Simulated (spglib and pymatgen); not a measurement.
This cell was written in a non-standard basis with a shifted origin.

```
CELL_PARAMETERS angstrom
     -2.29883     3.98168     0.00000
     -6.89648     3.98168     8.15274
      0.00000     0.00000     8.15274
ATOMIC_POSITIONS crystal
  Pd 0.35291 0.56836 0.07490
  Pd 0.35291 0.90170 0.24157
  Pr 0.35291 0.23503 0.15823
  Pr 0.35291 0.23503 0.65823
  Sb 0.35291 0.56836 0.57490
  Sb 0.35291 0.90170 0.74157
```

### Question
Find the space group, the conventional cell and the occupied Wyckoff positions.

### Answer
Hexagonal, point group 6/mmm, Pearson symbol hP6; the primitive cell holds 6 atoms. Sites, in one of the equivalent choices of origin:

Space group P6₃/mmc (No. 194); a = 4.598 Å, b = 4.598 Å, c = 8.153 Å, α = 90.00°, β = 90.00°, γ = 120.00°

```csv
atom,site,symmetry,x,y,z
Pr,2a,-3m.,0.0000,0.0000,0.0000
Sb,2d,-6m2,0.6667,0.3333,0.2500
Pd,2c,-6m2,0.3333,0.6667,0.2500
```

The structure is the DFT-relaxed one (GGA, GGA+U or r2SCAN) of Materials Project entry mp-1018899. (spglib and pymatgen; tolerance 0.01 Å.)
